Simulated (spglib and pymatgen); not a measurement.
A powder of Be$_{2}$Mo is hexagonal.

Simulated powder pattern, Cu Kα, λ = 1.54184 Å (kinematic, ideal powder, no thermal factors, no anomalous dispersion; the 18 strongest lines at most, above 1 %, up to 2θ = 90°):

```tsv
2θ (°)	I/Imax (%)
23.12	84
24.42	48
26.19	56
33.88	34
40.62	92
44.08	100
47.26	16
47.97	65
48.98	18
61.49	27
64.04	9.4
65.46	8.3
68.87	22
73.91	15
76.33	38
79.19	15
83.14	17
87.93	13
```

Question: What lattice and cell parameters give these lines?

Answer: Centring P, a = b = 4.442 Å, c = 7.289 Å, α = β = 90.00°, γ = 120.00°. Lines: 23.12° (1 0 -1 0), 24.42° (0002), 26.19° (1 0 -1 1), 33.88° (1 0 -1 2), 40.62° (1 1 -2 0), 44.08° (1 0 -1 3), 47.26° (2 0 -2 0), 47.97° (1 1 -2 2), 48.98° (2 0 -2 1), 61.49° (2 0 -2 3), 64.04° (2 1 -3 0), 65.46° (2 1 -3 1), 68.87° (1 0 -1 5), 73.91° (3 0 -3 0), 76.33° (2 1 -3 3), 79.19° (3 0 -3 2), 83.14° (2 0 -2 5), 87.93° (2 2 -4 0). The structure behind the pattern has space group P6₃/mmc (No. 194); the lines alone need not fix it.

Coordinates from mp-1677 of the Materials Project (computed, not measured). Worked out with spglib and pymatgen to 0.01 Å.
